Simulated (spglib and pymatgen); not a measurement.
# Zr9CoMo4: one structure

Space group P6₃/mmc (No. 194); a = 8.807 Å, b = 8.807 Å, c = 8.444 Å, α = 90.00°, β = 90.00°, γ = 120.00°

| atom | site | symmetry | x | y | z |
|---|---|---|---|---|---|
| Zr | 6h | mm2 | 0.5425 | 0.0849 | 0.2500 |
| Zr | 12k | .m. | 0.2009 | 0.4019 | 0.0578 |
| Co | 2c | -6m2 | 0.3333 | 0.6667 | 0.2500 |
| Mo | 2a | -3m. | 0.0000 | 0.0000 | 0.0000 |
| Mo | 6h | mm2 | 0.2209 | 0.1105 | 0.2500 |

Primitive lattice vectors (Å):
```
 8.8069   0.0000   0.0000
-4.4034   7.6270   0.0000
 0.0000   0.0000   8.4443
```

Task: Compute the reciprocal basis b1, b2, b3 (a_i·b_j = 2π δ_ij).

Result: rows in 1/Å:
```
0.7134  0.4119  0.0000
0.0000  0.8238  0.0000
0.0000  0.0000  0.7441
```

Zone volume 0.4373 Å⁻³.

Task: Reduce the Γ-centred 6×6×4 Monkhorst–Pack mesh by symmetry and time reversal: how many points are left?

Result: 21 of 144.

The structure is the DFT-relaxed one (GGA, GGA+U or r2SCAN) of Materials Project entry mp-1005986. (spglib and pymatgen; tolerance 0.01 Å.)
